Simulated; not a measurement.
# PbO (Massicot): the dielectric response by several routes, part 2 of 2

How strongly does PbO (Massicot) screen? Routes: perturbation theory, a sum over states and the RPA step of G0W0.

Linear response on r2SCAN, plane waves, PAW. Known limits of the many-body steps: not at the basis limit; no spin-orbit coupling.

So far. Step 2 (Response to a homogeneous field): One over ε∞ averages 0.16, under the quarter of exact exchange in PBE0, which by this rule of thumb may open the gap too far.

## 3. Independent-particle spectrum

The independent-particle spectrum shows where the oscillator strength lies, before excitons and local fields.

This step: independent-particle optics on r2SCAN, plane waves, PAW; PAW set soft_1.

Contents of input.yaml:

```yaml
crystal:
  lattice:
    - [5.8931, 0.0, 0.0]
    - [0.0, 5.4904, 0.0]
    - [0.0, 0.0, 4.7528]
  atoms:
    - { symbol: Pb, position: [0.2297, 0.9884, 0.25] }
    - { symbol: Pb, position: [0.7703, 0.0116, 0.75] }
    - { symbol: Pb, position: [0.2297, 0.5116, 0.75] }
    - { symbol: Pb, position: [0.7703, 0.4884, 0.25] }
    - { symbol: O, position: [0.8653, 0.0917, 0.25] }
    - { symbol: O, position: [0.1347, 0.9083, 0.75] }
    - { symbol: O, position: [0.8653, 0.4083, 0.75] }
    - { symbol: O, position: [0.1347, 0.5917, 0.25] }
kpoints:
  mp_grid: { grid: [4, 4, 6] }
hamiltonian:
  xc: r2scan
  pseudopotentials: { kind: paw, paw: { folder: soft_1 } }
scf:
  occupations: { method: fixed }
  n_extra_bands: 105
output:
  optics: { e_range: [0, 25], de: 0.1, sigma: 0.2 }
```

Run with:

```
$ dft run input.yaml --threads 2 --pin off --max-ram 92160MiB --backend cuda --events-out ev --progress --plain --runs-dir out --devices 1 --max-vram 13GiB
```

Numbers of over 12 decimals in the logs are rounded to 6 here.

Log:

```text
[...]
GPUs: using 1 of 1 available (devices: 1).
[...]
GPU FFT provider: cuFFT
GPU libraries: cuBLAS 13.8.2, cuFFT 12.4.0, cuSOLVER 12.3.4
Crystal: 8 atoms, lattice volume = 153.779 Å³
Basis set: ecut = 500 eV, 3869 PW (Γ), exchange–correlation on 180×180×144 points (64 copies of the dense FFT grid, shifted against one another)
Bands: 145, of which v1, the nominal top of the filled ones, is band 40 counted from 1 (39 counted from 0)
Symmetry: 8 space group operations
[...]
k-points: 36 of 96
[...]
GPU buffer pool allocated for 72900 grid points (all kernels)
GPU transforms: local potential and band sums: pruned to the plane-wave sphere, on 45×45×36
[...]
SCF iter   1: F=—  HF=-49965.755220 eV  |F-HF|=—  |Δ(HF+E_count)|=         —  Δρ=5.01e-2  dr2=4.35e0  dr2_τ=4.10e-1  ethr=3.10e-3  ⟨swp⟩=4.4  Hψ=17884  notcnv=0  defer=3638
[...]
SCF iter  11: F=-49965.434695 eV  HF=-49965.434695 eV  |F-HF|=1.46e-11  |Δ(HF+E_count)|=  1.31e-10  Δρ=7.96e-8  dr2=8.82e-12  dr2_τ=7.09e-13  ethr=1.00e-12  ⟨swp⟩=17.1  Hψ=54099  notcnv=0
SCF 1 converged in 11 iterations: F = -49965.434695 eV  dr2 = 8.82e-12
[...]
Optics k sum: 0 of 36 k-points
Optics k sum: 2 of 36 k-points
[...]
Optics k sum: 36 of 36 k-points
[...]
SCF converged after 11 iterations
Free energy (F): -49965.434695 eV
[...]
Internal energy: -49965.434695 eV  (E = F + TS)
E sigma→0 (E₀):  -49965.434695 eV
Fermi energy:    8.163376 eV
[...]
--- Band table (eV; the first three rows and the last of 36) ---
  k-point 0: bands = [... 36 lower, 6.8546, 6.8904, 7.7828, 8.1634, 11.9479, 12.5363, 13.1837, 14.0113, ... 101 higher]
  k-point 1: bands = [... 36 lower, 6.8232, 7.3083, 7.5831, 8.1574, 12.0156, 12.7209, 13.0503, 13.9563, ... 101 higher]
  k-point 2: bands = [... 36 lower, 7.1502, 7.2018, 7.6454, 8.1264, 12.2618, 13.0593, 13.2641, 13.4119, ... 101 higher]
  k-point 35: bands = [... 36 lower, 7.6189, 7.6189, 7.6189, 7.6189, 11.0736, 11.0736, 11.0736, 11.0736, ... 101 higher]
```

Elapsed: 62 s, on 1 × NVIDIA H100 80GB HBM3 (shared by 6 runs) with 2 threads of AMD EPYC 7R13 (Zen 3), shared host; peak memory 3.3 GiB.

Numbers from this step:

```
ε∞ without local fields (xx, yy, zz)                                   : 6.224, 6.313, 6.727
electrons in the f-sum (xx, yy, zz)                                    : 78.14, 78.14, 77.27
bands in the explicit sum (the static value is completed to all bands) : 145
```

The sum gives ε∞ = 6.22, 6.31 and 6.73 without local fields.

The ε₂ has structure finer than the step of the table below, so its rows give means over 1 eV, whole bins alone (the curve runs from 0 to 25 eV). Peaks (eV: height): xx 4.5: 9.05, 6.7: 7.55; yy 5.0: 10.3; zz 4.1: 9.59.

Independent particles, no local fields, Gaussian width 0.2 eV. Table of ε₂ by photon energy; means over each step:

| photon energy (eV) | xx | yy | zz |
| --- | --- | --- | --- |
| 1 | 0 | 0 | 0 |
| 2 | 5.7e-4 | 2.1e-4 | 0.00542 |
| 3 | 1.48 | 1.59 | 3.32 |
| 4 | 7.94 | 6.82 | 8.61 |
| 5 | 6.49 | 9.54 | 8.13 |
| 6 | 5.98 | 6.35 | 5.24 |
| 7 | 6.42 | 4.44 | 5.17 |
| 8 | 4.50 | 3.98 | 4.05 |
| 9 | 3.54 | 3.09 | 3.82 |
| 10 | 1.87 | 2.74 | 2.36 |
| 11 | 1.30 | 1.89 | 1.63 |
| 12 | 1.53 | 1.48 | 0.988 |
| 13 | 1.83 | 1.42 | 1.40 |
| 14 | 1.38 | 1.49 | 1.36 |
| 15 | 1.11 | 1.17 | 1.44 |
| 16 | 0.795 | 1.02 | 1.12 |
| 17 | 0.613 | 0.737 | 0.742 |
| 18 | 0.670 | 0.629 | 0.617 |
| 19 | 0.942 | 0.809 | 0.770 |
| 20 | 0.849 | 0.805 | 0.693 |
| 21 | 0.619 | 0.580 | 0.540 |
| 22 | 0.707 | 0.702 | 0.702 |
| 23 | 0.807 | 0.741 | 0.765 |
| 24 | 0.809 | 0.737 | 0.652 |

The loss function has structure finer than the step of the table below, so its rows give means over 1 eV, whole bins alone (the curve runs from 0 to 25 eV). Peaks (eV: height): xx 11.0: 0.790, 15.6: 1.12, 20.2: 0.890; yy 17.1: 1.11, 20.5: 0.885; zz 11.9: 1.11, 17.3: 1.21, 20.0: 0.899.

Independent particles, no local fields, Gaussian width 0.2 eV. Table of loss function by photon energy; means over each step:

| photon energy (eV) | xx | yy | zz |
| --- | --- | --- | --- |
| 2 | 8.9e-6 | 3.2e-6 | 6.0e-5 |
| 3 | 0.0107 | 0.0118 | 0.0231 |
| 4 | 0.0607 | 0.0531 | 0.0633 |
| 5 | 0.128 | 0.0865 | 0.116 |
| 6 | 0.127 | 0.161 | 0.182 |
| 7 | 0.156 | 0.224 | 0.185 |
| 8 | 0.223 | 0.250 | 0.247 |
| 9 | 0.261 | 0.323 | 0.256 |
| 10 | 0.478 | 0.364 | 0.389 |
| 11 | 0.742 | 0.526 | 0.580 |
| 12 | 0.540 | 0.669 | 0.891 |
| 13 | 0.538 | 0.644 | 0.598 |
| 14 | 0.727 | 0.648 | 0.642 |
| 15 | 0.876 | 0.814 | 0.652 |
| 16 | 1.08 | 0.922 | 0.866 |
| 17 | 0.917 | 1.07 | 1.17 |
| 18 | 0.570 | 0.792 | 0.852 |
| 19 | 0.582 | 0.623 | 0.702 |
| 20 | 0.815 | 0.816 | 0.861 |
| 21 | 0.694 | 0.719 | 0.628 |
| 22 | 0.590 | 0.609 | 0.575 |
| 23 | 0.636 | 0.675 | 0.734 |
| 24 | 0.830 | 0.851 | 0.809 |

Independent particles, no local fields, Gaussian width 0.2 eV. Table of ε₁ by photon energy:

| photon energy (eV) | xx | yy | zz |
| --- | --- | --- | --- |
| 0.0 | 6.17 | 6.26 | 6.67 |
| 0.5 | 6.22 | 6.31 | 6.73 |
| 1.0 | 6.37 | 6.46 | 6.92 |
| 1.5 | 6.64 | 6.74 | 7.30 |
| 2.0 | 7.13 | 7.23 | 7.98 |
| 2.5 | 8.06 | 8.14 | 9.64 |
| 3.0 | 10.1 | 10.6 | 11.5 |
| 3.5 | 11.4 | 10.6 | 10.2 |
| 4.0 | 8.25 | 9.03 | 8.03 |
| 4.5 | 4.61 | 7.53 | 4.60 |
| 5.0 | 2.69 | 4.09 | 1.86 |
| 5.5 | 3.25 | 0.885 | 0.741 |
| 6.0 | 3.50 | -0.0214 | 1.02 |
| 6.5 | 2.80 | 0.352 | 1.64 |
| 7.0 | 0.0615 | 0.480 | 1.09 |
| 7.5 | -0.185 | 0.556 | -0.0488 |
| 8.0 | -0.175 | 0.308 | 0.372 |
| 8.5 | -0.294 | -0.122 | 0.123 |
| 9.0 | -1.30 | 0.0710 | -0.0962 |
| 9.5 | -1.12 | 0.158 | -1.14 |
| 10.0 | -0.719 | -0.367 | -0.792 |
| 10.5 | -0.293 | -0.353 | -0.458 |
| 11.0 | 0.107 | -0.139 | -0.545 |
| 11.5 | 0.472 | -0.0619 | -0.291 |
| 12.0 | 0.717 | 0.137 | 0.284 |
| 12.5 | 0.796 | 0.331 | 0.726 |
| 13.0 | 0.103 | 0.431 | 0.650 |
| 13.5 | 0.215 | 0.479 | 0.498 |
| 14.0 | 0.0467 | 0.271 | 0.455 |
| 14.5 | 0.160 | 0.198 | 0.585 |
| 15.0 | 0.285 | 0.274 | 0.387 |
| 15.5 | 0.142 | 0.320 | 0.190 |
| 16.0 | 0.336 | 0.260 | 0.270 |
| 16.5 | 0.394 | 0.277 | 0.132 |
| 17.0 | 0.520 | 0.348 | 0.280 |
| 17.5 | 0.710 | 0.503 | 0.422 |
| 18.0 | 0.891 | 0.641 | 0.615 |
| 18.5 | 0.921 | 0.766 | 0.699 |
| 19.0 | 0.864 | 0.841 | 0.727 |
| 19.5 | 0.704 | 0.692 | 0.623 |
| 20.0 | 0.521 | 0.557 | 0.541 |
| 20.5 | 0.596 | 0.556 | 0.598 |
| 21.0 | 0.712 | 0.690 | 0.781 |
| 21.5 | 0.826 | 0.828 | 0.856 |
| 22.0 | 0.835 | 0.822 | 0.867 |
| 22.5 | 0.842 | 0.749 | 0.808 |
| 23.0 | 0.749 | 0.734 | 0.632 |
| 23.5 | 0.740 | 0.722 | 0.658 |
| 24.0 | 0.537 | 0.544 | 0.593 |
| 24.5 | 0.483 | 0.515 | 0.598 |
| 25.0 | 0.295 | 0.353 | 0.361 |

## 4. RPA screening from the G0W0 run

Now the one-shot GW correction: screening in the RPA, then the self-energy of the levels asked for. This step takes PAW set soft_1 files.

This step: G0W0 on r2SCAN, plane waves, PAW; PAW set soft_1.

input.yaml, as its differences from that of step 3:

```diff
@@ -15,3 +15,3 @@
 kpoints:
-  mp_grid: { grid: [4, 4, 6] }
+  mp_grid: { grid: [4, 4, 4] }
 hamiltonian:
@@ -21,4 +21,7 @@
   occupations: { method: fixed }
-  n_extra_bands: 105
-output:
-  optics: { e_range: [0, 25], de: 0.1, sigma: 0.2 }
+gw:
+  n_empty_bands: 987
+  ecut_chi: 200.0
+  qp_bands: [v2, c2]
+  qp_kpoints: band_edges
+  screening: { model: contour_deformation }
```

Log:

```text
GPUs: using 1 of 1 available (devices: 1).
[...]
GPU FFT provider: cuFFT
GPU libraries: cuBLAS 13.8.2, cuFFT 12.4.0, cuSOLVER 12.3.4
Crystal: 8 atoms, lattice volume = 153.779 Å³
Basis set: ecut = 500 eV, 3869 PW (Γ), exchange–correlation on 180×180×144 points (64 copies of the dense FFT grid, shifted against one another)
Bands: 48, of which v1, the nominal top of the filled ones, is band 40 counted from 1 (39 counted from 0)
[...]
1    42     12.9518   -11.3657    -3.6291   -15.3823  0.7839    13.3414    13.3393  root
[...]
26    39      7.6182   -21.5523     2.8080   -18.3067  0.7505     7.1773     7.1805  root
    26    40      7.6182   -21.5523     2.8080   -18.3067  0.7505     7.1773     7.1805  root
    26    41     11.0732   -10.8838    -3.0744   -14.1894  0.8029    11.3050    11.3045  root
    26    42     11.0732   -10.8838    -3.0744   -14.1894  0.8029    11.3050    11.3045  root
[key lines of the parts left out:]
SCF converged after 8 iterations
Free energy (F): -49965.439220 eV
Fermi energy:    8.162667 eV
```

It took 4.2 min on 1 × NVIDIA H100 80GB HBM3 (shared by 6 runs) with 2 threads; peak memory 6.5 GiB; 7.2 min of CPU time.

Numbers from this step:

| Quantity | Value |
| --- | --- |
| bands summed | 1027 |
| RPA ε∞ on this mesh (eigenvalues) | 5.274, 5.465, 5.728 |
| plane waves in the screening matrix | 983 |
| G0W0 gap on the mesh | 3.326 eV |
| k of the valence top | 0, 0, 0 |
| k of the conduction bottom | -0.5, -0.5, 0.25 |
| starting gap on the mesh | 2.805 eV |
| least direct G0W0 gap on the computed points | 3.655 eV |

The gap on the mesh goes from 2.80 eV to 3.33 eV, a correction of +0.52 eV. Between the two edge states, bare exchange in place of the xc potential would open the gap by 6.49 eV, and correlation takes back 5.97 eV.

Mean over the mesh in bins of 0.25 1/Å. The static inverse dielectric function, diagonal by length of q+G:

length of q+G (Å⁻¹), static inverse dielectric function, diagonal and a bar from the least value:
```
     0.29      0.207 
     0.49      0.242 #
     0.76      0.310 ####
     1.01      0.382 #######
     1.26      0.454 #########
     1.50      0.521 ############
     1.76      0.585 ###############
     2.00      0.640 #################
     2.25      0.694 ###################
     2.50      0.742 #####################
     2.75      0.785 ######################
     3.00      0.819 ########################
     3.25      0.847 #########################
     3.50      0.869 #########################
     3.75      0.888 ##########################
     4.00      0.904 ###########################
     4.25      0.918 ###########################
     4.50      0.929 ############################
     4.75      0.939 ############################
     5.00      0.947 ############################
     5.25      0.955 #############################
     5.50      0.961 #############################
     5.75      0.967 #############################
     6.00      0.972 #############################
     6.25      0.976 ##############################
     6.50      0.980 ##############################
     6.75      0.983 ##############################
     7.00      0.986 ##############################
     7.19      0.987 ##############################
```

## 5. The values together

Times are wall times on 1 × NVIDIA H100 80GB HBM3 (shared by 6 runs) with 2 threads of AMD EPYC 7R13 (Zen 3), shared host, good to a factor of about two.

| method | mesh | ε∞, low | middle | high | mean | time |
| --- | --- | --- | --- | --- | --- | --- |
| perturbation theory (local fields and xc kernel) | 4×4×4 (response on 288 points) | 5.81 | 6.11 | 6.66 | 6.19 | 93 s |
| sum over states (no local fields) | 4×4×6 | 6.22 | 6.31 | 6.73 | 6.42 | 62 s |
| RPA with local fields, on the GW mesh | 4×4×4 | 5.27 | 5.47 | 5.73 | 5.49 | 4.2 min |

## 6. Summary of results

| Property | Result |
| --- | --- |
| perturbation theory (local fields and xc kernel) | 5.81, 6.11, 6.66 |
| sum over states (no local fields) | 6.22, 6.31, 6.73 |
| RPA with local fields, on the GW mesh | 5.27, 5.47, 5.73 |

Mean Born effective charge: Pb1 2.92, O5 -2.92 e. The most distinct maxima of the ε₂ (xx) lie at 4.5 and 6.7 eV, the highest at 4.5 eV. Distinct peaks of the loss function (xx) stand at 11.0, 15.6 and 20.2 eV; the one at 15.6 eV is strongest. The sum without local fields gives 6.42 in the mean against 6.19 by perturbation theory; local fields lower ε∞ and the xc kernel gives part of it back, though the sum also carries the error of its own mesh. The RPA values on the 4×4×4 mesh average 0.89 times those of perturbation theory (means 5.49 and 6.19). Without the xc kernel RPA should lie a little lower, as the mean does. Ions are clamped, so the lattice part of the static constant is not in these numbers.

[Paths, hosts, dates, memory and timing lines, banners, echoed tables and standing remarks are left out of the program output.]

[Logs are printed without paths, hosts, clocks, repeated set-up lines and the standing remarks that a program may print on its own settings, such as how far it seeks lower states.]

[Runs of the session that timed out or met a known fault of the program may be left out.]

[Cells called generated may have been cut or substituted from an entry of the Crystallography Open Database or the Materials Project.]

[Hosts, paths, dates, database ids (printed as entryN), source tags and the programs' standing remarks are cut or masked in the printed files.]
